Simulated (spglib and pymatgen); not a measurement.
Space group Cmcm (No. 63); a = 3.7183 Å, b = 12.5262 Å, c = 7.7590 Å, α = 90.00°, β = 90.00°, γ = 90.00°

```tsv
atom	site	symmetry	x	y	z
Te	4a	2/m..	0.0000	0.0000	0.0000
Te	4c	m2m	0.0000	0.7468	0.2500
Rh	4c	m2m	0.0000	0.5363	0.2500
Rh	8f	m..	0.0000	0.3391	0.0603
```

**Question.** List all atoms of the conventional cell.

**Answer.** 20 atoms, in fractional coordinates:

| atom | x | y | z |
|---|---|---|---|
| Te | 0.0000 | 0.0000 | 0.0000 |
| Te | 0.0000 | 0.0000 | 0.5000 |
| Te | 0.5000 | 0.5000 | 0.0000 |
| Te | 0.5000 | 0.5000 | 0.5000 |
| Te | 0.0000 | 0.2532 | 0.7500 |
| Te | 0.0000 | 0.7468 | 0.2500 |
| Te | 0.5000 | 0.2468 | 0.2500 |
| Te | 0.5000 | 0.7532 | 0.7500 |
| Rh | 0.0000 | 0.4637 | 0.7500 |
| Rh | 0.0000 | 0.5363 | 0.2500 |
| Rh | 0.5000 | 0.0363 | 0.2500 |
| Rh | 0.5000 | 0.9637 | 0.7500 |
| Rh | 0.0000 | 0.3391 | 0.0603 |
| Rh | 0.0000 | 0.3391 | 0.4397 |
| Rh | 0.0000 | 0.6609 | 0.5603 |
| Rh | 0.0000 | 0.6609 | 0.9397 |
| Rh | 0.5000 | 0.1609 | 0.5603 |
| Rh | 0.5000 | 0.1609 | 0.9397 |
| Rh | 0.5000 | 0.8391 | 0.0603 |
| Rh | 0.5000 | 0.8391 | 0.4397 |

Structure: Materials Project mp-1341, relaxed with DFT. Analysis: spglib and pymatgen, 0.01 Å.
